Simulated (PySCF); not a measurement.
Gas-phase reaction: 4 SiH3Cl → Si2H6 + 2 SiHCl2 + 4 H

Energies from PySCF, thermal terms from the rigid-rotor harmonic-oscillator model, ideal gas at 1 bar. † marks an energy on the PBE0/def2-TZVP geometry and frequencies; other levels use their own. MP2 and CCSD(T) freeze the core. Open shells (unrestricted): SiHCl2 (multiplicity 2), H (multiplicity 2); the rest are closed-shell singlets. SiHCl2: computed as isolated molecules; such fragments, hydroxides, amides, oligomers or adducts are transient or little studied in the gas. MP2 isn't extrapolated to the basis-set limit; its ΔH°(298 K) is 1116.6 kJ in def2-SVP and 1158.0 kJ in def2-TZVPP. CCSD(T) isn't extrapolated to the basis-set limit; its ΔH°(298 K) is 1159.8 kJ in def2-SVP and 1196.8 kJ in def2-TZVPP. The harmonic model lacks anharmonicity and excited electronic states, which grow with temperature; levels with a mode under 35 cm⁻¹ are left out. Internal rotation in Si2H6 is treated as a harmonic vibration of one conformer, which makes the entropy rough.

| level | ΔE electronic, kJ | ΔH°(298 K), kJ | ΔS°(298 K), J/K | ΔG°(1800 K), kJ |
|---|---|---|---|---|
| CCSD(T)/def2-SVP† | 1227 | 1160 | 323 | 494 |
| M06-2X/def2-TZVP† | 1242 | 1174 | 323 | 509 |
| MP2/def2-SVP† | 1184 | 1117 | 323 | 451 |
| PBE0/def2-QZVP† | 1200 | 1133 | 323 | 467 |
| PBE0/def2-TZVP | 1198 | 1131 | 323 | 465 |
| r2SCAN/def2-TZVP† | 1208 | 1141 | 323 | 475 |
| LDA/def2-TZVP† | 1278 | 1211 | 323 | 545 |
| ωB97M-V/def2-TZVP† | 1270 | 1203 | 323 | 537 |
ΔH° is lowest at MP2/def2-SVP† and highest at LDA/def2-TZVP†. No reference value is set beside these.
